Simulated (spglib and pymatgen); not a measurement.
```cif
data_Cs8I24In4Sc4
_chemical_formula_sum 'Cs8 Sc4 In4 I24'
_space_group_name_H-M_alt 'Fm-3m'
_space_group_IT_number 225
_space_group_name_Hall '-F 4 2 3'
_cell_length_a 12.50230
_cell_length_b 12.50230
_cell_length_c 12.50230
_cell_angle_alpha 90.000
_cell_angle_beta 90.000
_cell_angle_gamma 90.000
loop_
_atom_site_label
_atom_site_type_symbol
_atom_site_symmetry_multiplicity
_atom_site_Wyckoff_symbol
_atom_site_fract_x
_atom_site_fract_y
_atom_site_fract_z
_atom_site_occupancy
Cs1 Cs 8 c 0.25000 0.25000 0.25000 1
Sc1 Sc 4 a 0.00000 0.00000 0.00000 1
In1 In 4 b 0.50000 0.50000 0.50000 1
I1 I 24 e 0.00000 0.00000 0.23232 1
```

**Question.** Which lines does a powder of this crystal give with Cu Kα radiation (λ = 1.54184 Å)?

**Answer.** Simulated powder pattern, Cu Kα, λ = 1.54184 Å (kinematic, ideal powder, no thermal factors, no anomalous dispersion; the 30 strongest lines at most, above 1 %, up to 2θ = 90°):

```json
[
 {"2θ (°)": "14.17", "d (Å)": "6.251", "I/Imax (%)": "11", "hkl": "(200)"},
 {"2θ (°)": "20.09", "d (Å)": "4.420", "I/Imax (%)": "12", "hkl": "(220)"},
 {"2θ (°)": "23.60", "d (Å)": "3.770", "I/Imax (%)": "4.6", "hkl": "(311)"},
 {"2θ (°)": "24.67", "d (Å)": "3.609", "I/Imax (%)": "100", "hkl": "(222)"},
 {"2θ (°)": "28.56", "d (Å)": "3.126", "I/Imax (%)": "99", "hkl": "(400)"},
 {"2θ (°)": "31.18", "d (Å)": "2.868", "I/Imax (%)": "10", "hkl": "(331)"},
 {"2θ (°)": "32.01", "d (Å)": "2.796", "I/Imax (%)": "4.0", "hkl": "(420)"},
 {"2θ (°)": "35.17", "d (Å)": "2.552", "I/Imax (%)": "4.3", "hkl": "(422)"},
 {"2θ (°)": "37.38", "d (Å)": "2.406", "I/Imax (%)": "6.8", "hkl": "(333)+(511)"},
 {"2θ (°)": "40.83", "d (Å)": "2.210", "I/Imax (%)": "71", "hkl": "(440)"},
 {"2θ (°)": "43.43", "d (Å)": "2.084", "I/Imax (%)": "2.1", "hkl": "(442)+(600)"},
 {"2θ (°)": "45.91", "d (Å)": "1.977", "I/Imax (%)": "4.2", "hkl": "(620)"},
 {"2θ (°)": "48.29", "d (Å)": "1.885", "I/Imax (%)": "42", "hkl": "(622)"},
 {"2θ (°)": "50.58", "d (Å)": "1.805", "I/Imax (%)": "24", "hkl": "(444)"},
 {"2θ (°)": "52.25", "d (Å)": "1.751", "I/Imax (%)": "4.6", "hkl": "(551)+(711)"},
 {"2θ (°)": "54.96", "d (Å)": "1.671", "I/Imax (%)": "3.8", "hkl": "(642)"},
 {"2θ (°)": "56.54", "d (Å)": "1.628", "I/Imax (%)": "8.4", "hkl": "(731)+(553)"},
 {"2θ (°)": "59.12", "d (Å)": "1.563", "I/Imax (%)": "11", "hkl": "(800)"},
 {"2θ (°)": "60.63", "d (Å)": "1.527", "I/Imax (%)": "5.9", "hkl": "(733)"},
 {"2θ (°)": "65.04", "d (Å)": "1.434", "I/Imax (%)": "15", "hkl": "(662)"},
 {"2θ (°)": "66.94", "d (Å)": "1.398", "I/Imax (%)": "28", "hkl": "(840)"},
 {"2θ (°)": "68.36", "d (Å)": "1.372", "I/Imax (%)": "2.8", "hkl": "(753)+(911)"},
 {"2θ (°)": "74.34", "d (Å)": "1.276", "I/Imax (%)": "20", "hkl": "(844)"},
 {"2θ (°)": "75.69", "d (Å)": "1.257", "I/Imax (%)": "2.9", "hkl": "(771)+(933)"},
 {"2θ (°)": "77.93", "d (Å)": "1.226", "I/Imax (%)": "2.2", "hkl": "(10 2 0)+(862)"},
 {"2θ (°)": "79.26", "d (Å)": "1.209", "I/Imax (%)": "7.0", "hkl": "(773)+(951)"},
 {"2θ (°)": "79.70", "d (Å)": "1.203", "I/Imax (%)": "11", "hkl": "(10 2 2)+(666)"},
 {"2θ (°)": "84.98", "d (Å)": "1.141", "I/Imax (%)": "2.2", "hkl": "(10 4 2)"},
 {"2θ (°)": "88.47", "d (Å)": "1.105", "I/Imax (%)": "6.1", "hkl": "(880)"},
 {"2θ (°)": "89.78", "d (Å)": "1.092", "I/Imax (%)": "5.2", "hkl": "(11 3 1)+(955)"}
]
```

Structure: Materials Project mp-1113068, relaxed with DFT. (spglib and pymatgen; tolerance 0.01 Å.)
